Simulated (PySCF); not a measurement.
Gas-phase reaction: Sn2O2 + 2 N2O → 2 SnO2 + 4 N

Energies from PySCF, thermal terms from the rigid-rotor harmonic-oscillator model, ideal gas at 1 bar. † marks an energy on the PBE0/def2-TZVP geometry and frequencies; other levels use their own. MP2 and CCSD(T) freeze the core. Open shells (unrestricted): N (multiplicity 4); the rest are closed-shell singlets. B3LYP is the form with VWN-RPA correlation. Sn: scalar-relativistic def2 core potential, no spin-orbit coupling. Sn2O2, SnO2: computed as isolated molecules; such fragments, hydroxides, amides, oligomers or adducts are transient or little studied in the gas. MP2 isn't extrapolated to the basis-set limit. CCSD(T) isn't extrapolated to the basis-set limit. Warning, large T1 diagnostic: SnO2 (CCSD(T)/def2-SVP†).

```tsv
level	ΔH°(298 K), kJ
B3LYP/def2-TZVP†	?
BLYP/def2-TZVP†	2152
CCSD(T)/def2-SVP†	?
M06-2X/def2-TZVP†	2091
MP2/def2-SVP†	2031
PBE/def2-SVP	2370
PBE/def2-TZVP†	?
ωB97M-V/def2-TZVP†	?
ωB97X-V/def2-TZVP†	2124
```

Q: Complete the blanks.

A: 
- B3LYP/def2-TZVP†, ΔH°(298 K), kJ: 2101
- CCSD(T)/def2-SVP†, ΔH°(298 K), kJ: 1940
- PBE/def2-TZVP†, ΔH°(298 K), kJ: 2246
- ωB97M-V/def2-TZVP†, ΔH°(298 K), kJ: 2114
